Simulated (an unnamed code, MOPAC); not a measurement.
Potential energy curve for BH, singlet.

- RCCSD = unnamed code with CCSD on RHF/def2-TZVP, frozen core
- MRCISD+Q = FIC MRCISD+Q on CASSCF(4,5)/def2-TZVP, frozen core run with the unnamed code
- PM6, restricted, heats of formation (MOPAC)
- UKS-PBE = unrestricted PBE/def2-TZVP in the unnamed code

Energies are in kcal/mol, each relative to the lowest point of its own curve near equilibrium.

```csv
R / Å,RCCSD,MRCISD+Q,PM6,UKS-PBE
0.99,20.9,20.8,17.7,21.5
1.05,10.6,10.5,8.3,11.2
1.13,2.9,2.9,1.6,3.4
1.16,1.4,1.4,0.4,1.8
1.22,0.0,0.0,0.0,0.1
1.24,0.0,0.0,0.3,0.0
1.28,0.4,0.4,1.6,0.2
1.31,1.1,1.1,3.1,0.7
1.38,3.7,3.7,7.8,2.8
1.44,6.7,6.6,13.0,5.4
1.53,12.1,12.0,22.0,10.1
1.66,20.8,20.6,36.7,17.9
1.86,34.4,33.9,59.9,30.6
2.08,48.1,47.1,83.1,44.0
2.24,56.7,55.2,97.7,52.9
2.48,67.2,64.8,116.0,64.4
2.72,—,71.5,130.3,71.6
3.03,—,76.7,143.9,76.7
3.32,—,79.1,153.1,79.1
3.73,—,—,162.1,80.6
4.36,—,—,170.7,81.2
5.03,—,—,176.4,81.3
```

At the longest distance, 5.03 Å, PM6 lies highest above its minimum (176.4 kcal/mol) and UKS-PBE lowest (81.3 kcal/mol).

Dashes: no converged value, or the column stops at the first point that the program doubted or that broke a chosen test of continuity, which isn't proof of a fault.

The T1 diagnostic of CCSD on the restricted reference of RCCSD exceeds 0.045 at 2.24 to 5.03 Å. The restricted form behind PM6 keeps the bonding electrons paired and can't separate into open-shell fragments. The unrestricted determinant behind UKS-PBE is spin-contaminated at 0.99 to 1.44, 2.48 to 5.03 Å (<S²> up to 1.0, against 0.00 for a pure singlet).
